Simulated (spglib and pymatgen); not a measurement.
Space group Cmmm (No. 65); a = 5.073 Å, b = 8.461 Å, c = 4.001 Å, α = β = γ = 90.00°

```
atom  site  symmetry       x       y       z
----  ----  --------  ------  ------  ------
Nd      2b       mmm  0.0000  0.5000  0.0000
Al      2d       mmm  0.5000  0.5000  0.5000
Ni      4i       m2m  0.0000  0.1689  0.0000
Ni      4f     ..2/m  0.2500  0.2500  0.5000
```

List all atoms of the conventional cell.

12 atoms, in fractional coordinates:

| atom | x | y | z |
|---|---|---|---|
| Nd | 0.0000 | 0.5000 | 0.0000 |
| Nd | 0.5000 | 0.0000 | 0.0000 |
| Al | 0.0000 | 0.0000 | 0.5000 |
| Al | 0.5000 | 0.5000 | 0.5000 |
| Ni | 0.0000 | 0.1689 | 0.0000 |
| Ni | 0.0000 | 0.8311 | 0.0000 |
| Ni | 0.5000 | 0.3311 | 0.0000 |
| Ni | 0.5000 | 0.6689 | 0.0000 |
| Ni | 0.2500 | 0.2500 | 0.5000 |
| Ni | 0.2500 | 0.7500 | 0.5000 |
| Ni | 0.7500 | 0.2500 | 0.5000 |
| Ni | 0.7500 | 0.7500 | 0.5000 |

Structure: Materials Project mp-1220177, relaxed with DFT. Analysis: spglib and pymatgen, 0.01 Å.
